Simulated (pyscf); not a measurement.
Four-centre exchange: `[SnH3][SnH3]` + `[ClH]` -> `[Cl][SnH3]` + `[SnH4]`

Gas phase, singlet surface, charge 0. Bonds broken: Sn1–Sn2, Cl9–H10. Bonds formed: Sn1–Cl9, Sn2–H10. PySCF, gas phase, ωB97X-D3(BJ)/def2-SVP geometries.

Transition state (Å):

```xyz
10

Sn     0.1006     0.4788    -0.3904
Sn     0.5329    -2.2142     0.9200
H      0.9138     1.8167     0.2535
H     -1.2700     0.6642    -1.3665
H      1.2641    -0.4072    -1.3268
H      2.2205    -2.0068     1.0476
H      0.1486    -3.0836    -0.4956
H     -0.0796    -3.0115     2.2980
Cl    -1.5848     0.6483     1.7671
H     -0.5193    -0.6084     1.2144
```

One imaginary mode, 1045i cm⁻¹; descent along it reached the two sides named.

```tsv
bond	change	reactant side (Å)	saddle	product side
Sn1–Sn2	breaks	2.7	3.0	4.5
Cl9–H10	breaks	1.285	1.738	3.4
Sn1–Cl9	forms	3.7	2.7	2.356
Sn2–H10	forms	3.5	1.942	1.701
```

Electronic energies relative to the separated reactants (kJ/mol):

```csv
level,barrier,reaction energy,reverse barrier
ωB97X-D3(BJ)/def2-TZVP,160.3,-14.8,175.1
PBE/def2-TZVP,131.8,-23.5,155.3
r²SCAN/def2-TZVP,137.0,-29.4,166.4
B3LYP-D3(BJ)/def2-TZVP,146.0,-28.4,174.4
PBE0-D3(BJ)/def2-TZVP,142.6,-22.6,165.3
M06-2X/def2-TZVP,138.7,-51.0,189.7
ωB97M-D3(BJ)/def2-TZVP,165.3,-31.0,196.2
HF/def2-TZVP,227.6,-50.0,277.6
```

With ωB97M-D3(BJ)/def2-TZVP energies and thermal terms (ideal gas, 1 atm, RRHO with modes under 100 cm⁻¹ raised to 100, one conformer, R ln 2 for chiral ones without a mode under 150 cm⁻¹), in kJ/mol:

```
T (K)    ΔH‡    ΔG‡     ΔH     ΔG
-----  -----  -----  -----  -----
298    158.9  195.7  -33.3  -31.8
600    159.6  232.9  -36.3  -28.8
900    161.6  269.2  -37.9  -24.7
1200   163.8  304.7  -38.9  -20.2
```

At the saddle there is also a short H–Sn contact that neither side keeps. The same reactants have a lower exit, to Cl–SnH₂–SnH₃ + H₂ (barrier +128.4 kJ/mol at ωB97M-D3(BJ)/def2-TZVP, against +165.3 kJ/mol here). This is the saddle that the search found; another between the same sides may lie lower. Elements past Kr carry the def2 core potentials, without spin-orbit coupling.
